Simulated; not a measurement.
Consider BaTiO3 (Pm-3m).

It takes space group Pm-3m (No. 221, cubic). The conventional cell has a = 4.006 Å, b = 4.006 Å, c = 4.006 Å, α = 90.00°, β = 90.00°, γ = 90.00°. Nearest to Ba lie 12 O at 2.83 Å. Nearest to Ti lie 6 O at 2.00 Å. O has 2 Ti at 2.00 Å and 4 Ba at 2.83 Å nearest. Farther neighbours and most contacts between anions are not listed.

```cif
data_structure
_symmetry_space_group_name_H-M 'P 1'
_symmetry_Int_Tables_number 1
_cell_length_a 4.0060
_cell_length_b 4.0060
_cell_length_c 4.0060
_cell_angle_alpha 90.000
_cell_angle_beta 90.000
_cell_angle_gamma 90.000
_cell_volume 64.29
loop_
_atom_site_label
_atom_site_type_symbol
_atom_site_fract_x
_atom_site_fract_y
_atom_site_fract_z
_atom_site_occupancy
Ba1 Ba 0.50000 0.50000 0.50000 1
Ti2 Ti 0.00000 0.00000 0.00000 1
O3 O 0.50000 0.00000 0.00000 1
O4 O 0.00000 0.50000 0.00000 1
O5 O 0.00000 0.00000 0.50000 1
```

The cell and positions come from the Crystallography Open Database and are kept as given unless a step says otherwise. Spin-orbit coupling is left out unless a run names it.

Gaps computed with an electronic-structure code without a self-energy: PBE 1.81 eV.

Q: Estimate the G0W0@PBE gap with 6×6×6 mesh, 1081 empty bands, screening to 380 eV, hard PAW files.

About 3.27 eV: on its mesh the run moves the gap from 1.80 eV by +1.47 eV. Bands and cutoff are finite, so the gap is not at the basis limit. The miss can reach some tenths of an eV and take either sign; the mesh is an error of its own. This is the ideal cubic cell; many perovskites, halides above all, are cubic only on average, and local tilts or off-centring can widen the gap. The many-body steps are scalar-relativistic: spin-orbit coupling is not in them.

Wall times in the study that this comes from, which may hold more runs than are used here (PBE, BaTiO3, 5 atoms, k-mesh 6×6×6), all on 1 × NVIDIA H100 80GB HBM3 (shared by up to 3 runs) with 4 threads of AMD EPYC 7R13 (Zen 3), shared host:

| run | cutoff | empty bands | screening cutoff | frequencies | wall time |
| --- | --- | --- | --- | --- | --- |
| SCF and bands | 420 eV | – | – | – | 17 s |
| G0W0 | 930 eV | 1081 | 380 eV | contour deformation | 10 min |

[Paths, hosts, dates, memory and timing lines, banners, echoed tables and standing remarks are left out of the program output.]

[Logs are printed without paths, hosts, clocks, repeated set-up lines and the standing remarks that a program may print on its own settings, such as how far it seeks lower states.]

[Runs of the session that timed out or met a known fault of the program may be left out.]

[Cells called generated may have been cut or substituted from an entry of the Crystallography Open Database or the Materials Project.]

[Hosts, paths, dates, database ids (printed as entryN), source tags and the programs' standing remarks are cut or masked in the printed files.]
